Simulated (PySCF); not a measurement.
Gas-phase reaction: 3 H3SiNH2 + 2 Si2H5 = 3 HSiNH2 + 4 SiH4

Computed with PySCF (xtb for GFN2) and rigid-rotor harmonic-oscillator thermochemistry at 1 bar. † marks an energy on the PBE0/def2-TZVP geometry and frequencies; other levels use their own. MP2 and CCSD(T) freeze the core. 6-31G* has spherical d functions here. Open shells (unrestricted): Si2H5 (multiplicity 2); the rest are closed-shell singlets. GFN2 has no spin-polarisation term. B3LYP is the form with VWN-RPA correlation. H3SiNH2, Si2H5, HSiNH2: computed as isolated molecules; such fragments, hydroxides, amides, oligomers or adducts are transient or little studied in the gas. MP2 isn't extrapolated to the basis-set limit. CCSD(T) isn't extrapolated to the basis-set limit.

```csv
level,"ΔH°(298 K), kJ"
B3LYP/6-31G*,(withheld)
CCSD(T)/def2-SVP†,92
GFN2-xTB,155
HF/6-31G*,173
HF/def2-TZVP†,192
M06-2X/def2-TZVP†,(withheld)
MP2/def2-SVP†,133
PBE0/def2-QZVP†,(withheld)
PBE0/def2-SVP†,169
ωB97M-V/def2-TZVP†,(withheld)
```

Question: Complete the blanks.

Answer: 
- B3LYP/6-31G*, ΔH°(298 K), kJ: 93
- M06-2X/def2-TZVP†, ΔH°(298 K), kJ: 144
- PBE0/def2-QZVP†, ΔH°(298 K), kJ: 189
- ωB97M-V/def2-TZVP†, ΔH°(298 K), kJ: 109
